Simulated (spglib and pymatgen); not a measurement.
## Rb$_{2}$HgRuF$_{6}$ structure problem

The cell below is in an arbitrary setting: basis, origin, orientation and order of atoms are not standard.

```yaml
crystal:
  lattice:
    - [4.85044, 9.70087, 4.85044]
    - [0.00000, 4.85044, -4.85044]
    - [-4.85044, -4.85044, 0.00000]
  atoms:
    - { symbol: F, position: [0.43542, 0.85602, 0.95430] }
    - { symbol: F, position: [0.43542, 0.45200, 0.95430] }
    - { symbol: F, position: [0.83944, 0.45200, 0.35832] }
    - { symbol: F, position: [0.83944, 0.85602, 0.35832] }
    - { symbol: F, position: [0.83944, 0.85602, 0.76234] }
    - { symbol: F, position: [0.43542, 0.45200, 0.55028] }
    - { symbol: Hg, position: [0.13743, 0.15401, 0.65631] }
    - { symbol: Rb, position: [0.38743, 0.90401, 0.40631] }
    - { symbol: Rb, position: [0.88743, 0.40401, 0.90631] }
    - { symbol: Ru, position: [0.63743, 0.65401, 0.15631] }
```

Task: Find the space group, the conventional cell and the occupied Wyckoff positions.

Result: Cubic, point group m-3m, Pearson symbol cF40; the primitive cell holds 10 atoms. Sites, in one of the equivalent choices of origin:

Space group Fm-3m (No. 225); a = b = c = 9.701 Å, α = β = γ = 90.00°

```tsv
atom	site	symmetry	x	y	z
Rb	8c	-43m	0.2500	0.2500	0.2500
Hg	4b	m-3m	0.5000	0.5000	0.5000
Ru	4a	m-3m	0.0000	0.0000	0.0000
F	24e	4m.m	0.0000	0.0000	0.2020
```

Structure: Materials Project mp-1113936, relaxed with DFT. (spglib and pymatgen; tolerance 0.01 Å.)
